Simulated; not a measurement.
Troubleshooting the program: a failed run on a sheet of YSb (4 atoms in the cell). The aim is a self-consistent single point with DFT, PBE, plane waves, default PAW files.

Cell that was meant: a = 5.0522 Å, b = 5.0522 Å, c = 17.0150 Å, α = 90.00°, β = 90.00°, γ = 90.00°.

Part of the input:

Input for the program:
```yaml
    - { symbol: Sb, position: [0.000620, -0.008836, 0.499048] }
    - { symbol: Sb, position: [0.504397, 0.488901, 0.500935] }
basis:
  ecutwfc: 105.0
kpoints:
  mp_grid: { grid: [4, 4, 1] }
hamiltonian:
```

Output (repeated stretches shortened):

```
SCF iter   1: F=—  HF=-20186.830578 eV  |F-HF|=—  |Δ(HF+E_count)|=         —  Δρ=3.99e-1  dr2=4.96e2  ethr=1.77e-3  ⟨swp⟩=5.8  Hψ=1399  notcnv=0
all-band conjugate gradients solve this SCF's bands
preconditioner: auto → LDOS
SCF iter   2: F=—  HF=-20060.852156 eV  |F-HF|=—  |Δ(HF+E_count)|=    1.26e2  S|Δr|=    0.00e0  Δρ=1.69e-1  dr2=1.59e2  ethr=1.77e-3  ⟨swp⟩=11.0  Hψ=2037  notcnv=0  defer=10
   [... lines left out ...]
SCF iter  11: F=—  HF=-19964.390016 eV  |F-HF|=—  |Δ(HF+E_count)|=   5.97e-3  S|Δr|=    0.00e0  Δρ=1.80e-5  dr2=1.58e-6  ethr=5.78e-8  ⟨swp⟩=2.8  Hψ=604  notcnv=0  defer=13
SCF iter  12: F=—  HF=-19964.390018 eV  |F-HF|=—  |Δ(HF+E_count)|=   1.87e-6  S|Δr|=    0.00e0  Δρ=5.72e-6  dr2=1.20e-7  ethr=3.05e-9  ⟨swp⟩=3.3  Hψ=615  notcnv=0  defer=13
SCF iter  13: F=-19964.390018 eV  HF=-19964.390018 eV  |F-HF|=8.07e-9  |Δ(HF+E_count)|=   2.43e-7  S|Δr|=    0.00e0  Δρ=1.43e-6  dr2=1.22e-8  ethr=1.92e-10  ⟨swp⟩=17.2  Hψ=1931  notcnv=0
Error: refused after 13 iterations: one_centre_occupation = 2.20e0 (threshold 2.00e0); read on the Sb atom at site 3 (counted from 0), in its partial waves of l = 2. The loop had accepted its state. The figure is how many electrons the atom's PAW partial-wave expansion lays in one spin orbital inside its sphere. Of a state that the partial waves describe, at an atom whose sphere does not reach far into another's, it is at most what a level can hold: about one, and more with the corrected tetrahedra; the threshold leaves room over one. Most likely the run has filled a ghost state, a level that the dataset's projectors bind and the atom lacks (a dataset that is sound under one [...]
```

Task: Diagnose the run.

Result: The fault is a basis or grid far too coarse for these potentials. Far below the cutoff that the potentials were made for, the basis cannot represent the orbitals near the nuclei, and energies, forces and above all the stress go wrong. To fix it, restore the cutoff that the potentials need and check convergence. The run ended without a result after 13 iterations.

The sound input it was made from differs as follows (other fixes are possible):
```diff
-  ecutwfc: 105.0
+  ecutwfc: 420.0
```

With that input, the run converged in 9 iterations: free energy E − TS (on the zero of these files) -20665.7090 eV; Fermi level (on the code's own zero) 1.37 eV; pressure averaged over the cell with its vacuum 1.76 GPa; largest force (vector length) 0.906 eV/Å (DFT, PBE, plane waves, default PAW files).

On the sound input: the starting cell was generated: these elements placed on a structure prototype, without a prior relaxation; it need not be a known phase or ordering of this composition. Its atoms were displaced at random. Spin-orbit coupling is off.
